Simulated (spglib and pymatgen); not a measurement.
Simulated powder pattern, Cu Kα, λ = 1.54184 Å (kinematic, ideal powder, no thermal factors, no anomalous dispersion; the 14 strongest lines at most, above 1 %, up to 2θ = 90°):

| 2θ (°) | I/Imax (%) |
|---|---|
| 29.93 | 100 |
| 30.09 | 96 |
| 30.39 | 28 |
| 30.45 | 28 |
| 30.78 | 39 |
| 30.88 | 41 |
| 35.08 | 78 |
| 35.35 | 24 |
| 35.50 | 23 |
| 35.88 | 98 |
| 39.19 | 19 |
| 45.07 | 22 |
| 45.18 | 23 |
| 60.66 | 20 |

### Question
To which candidate does the pattern belong?
A. Rb2Ca2(SiO3)3, Pc (No. 7), a = 6.6699 Å, b = 7.4851 Å, c = 12.2438 Å, α = γ = 90.00°, β = 119.13°
B. CaAl2SiO6, P1 (No. 1), a = 5.3305 Å, b = 8.7388 Å, c = 9.7146 Å, α = 90.10°, β = 105.49°, γ = 90.24°
C. LiAl(Si2O5)2, P2/c (No. 13), a = 7.7338 Å, b = 5.2279 Å, c = 11.9480 Å, α = γ = 90.00°, β = 113.13°

### Answer
B, CaAl2SiO6, P1 (No. 1), a = 5.3305 Å, b = 8.7388 Å, c = 9.7146 Å, α = 90.10°, β = 105.49°, γ = 90.24°

Other candidates: Rb2Ca2(SiO3)3, DFT-relaxed, Materials Project mp-1020641; LiAl(Si2O5)2, DFT-relaxed, Materials Project mp-6442.

Structure: Materials Project mp-1019568, relaxed with DFT. Worked out with spglib and pymatgen to 0.01 Å.
